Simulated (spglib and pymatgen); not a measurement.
```
CELL_PARAMETERS angstrom
     -1.69963     1.69963     4.35708
      1.69963    -1.69963     4.35708
      1.69963     1.69963    -4.35708
ATOMIC_POSITIONS crystal
  Hf 0.00000 0.00000 0.00000
  Pd 0.33903 0.33903 0.00000
  Pd 0.66097 0.66097 0.00000
```

Problem. Find the space group, the conventional cell and the occupied Wyckoff positions.

Solution. Tetragonal, point group 4/mmm, Pearson symbol tI6; the primitive cell holds 3 atoms. Sites, in one of the equivalent choices of origin:

Space group I4/mmm (No. 139); a = b = 3.399 Å, c = 8.714 Å, α = β = γ = 90.00°

| atom | site | symmetry | x | y | z |
|---|---|---|---|---|---|
| Hf | 2a | 4/mmm | 0.0000 | 0.0000 | 0.0000 |
| Pd | 4e | 4mm | 0.0000 | 0.0000 | 0.3390 |

The structure is the DFT-relaxed one (GGA, GGA+U or r2SCAN) of Materials Project entry mp-1207004. (spglib and pymatgen; tolerance 0.01 Å.)
